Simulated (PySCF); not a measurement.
Gas-phase reaction: 2 SiF4 + 3 Si2H6 = 3 SiHF + 5 SiH3F

Computed with PySCF and rigid-rotor harmonic-oscillator thermochemistry at 1 bar. † marks an energy on the PBE0/def2-TZVP geometry and frequencies; other levels use their own. MP2 and CCSD(T) freeze the core. 6-31G* has spherical d functions here. All species are closed-shell singlets. SiHF: computed as isolated molecules; such fragments, hydroxides, amides, oligomers or adducts are transient or little studied in the gas. MP2 isn't extrapolated to the basis-set limit; its ΔH°(298 K) is 740.8 kJ in def2-SVP and 763.6 kJ in def2-TZVPP. CCSD(T) isn't extrapolated to the basis-set limit; its ΔH°(298 K) is 698.9 kJ in def2-SVP and 741.3 kJ in def2-TZVPP. The harmonic model lacks anharmonicity and excited electronic states, which grow with temperature; levels with a mode under 35 cm⁻¹ are left out. Internal rotation in Si2H6 is treated as a harmonic vibration of one conformer, which makes the entropy rough.

ΔH° and ΔS° at 298 K: CCSD(T)/def2-SVP† 699 kJ, 520 J/K; HF/6-31G* 701 kJ, 529 J/K; M06-2X/def2-TZVP† 735 kJ, 520 J/K; MP2/def2-TZVPP† 764 kJ, 520 J/K.

Q: With the heat capacities included, give log10 K (1 bar) at 500, 600, 1200, 1400, 1800 K from CCSD(T)/def2-SVP†, HF/6-31G*, M06-2X/def2-TZVP†, MP2/def2-TZVPP†.

A: 
| T (K) | CCSD(T)/def2-SVP† | HF/6-31G* | M06-2X/def2-TZVP† | MP2/def2-TZVPP† |
|---|---|---|---|---|
| 500 | -46.1 | -45.9 | -49.9 | -52.9 |
| 600 | -34.1 | -33.9 | -37.3 | -39.8 |
| 1200 | -4.8 | -4.4 | -6.4 | -7.6 |
| 1400 | -0.8 | -0.4 | -2.1 | -3.2 |
| 1800 | 4.5 | 4.9 | 3.5 | 2.7 |
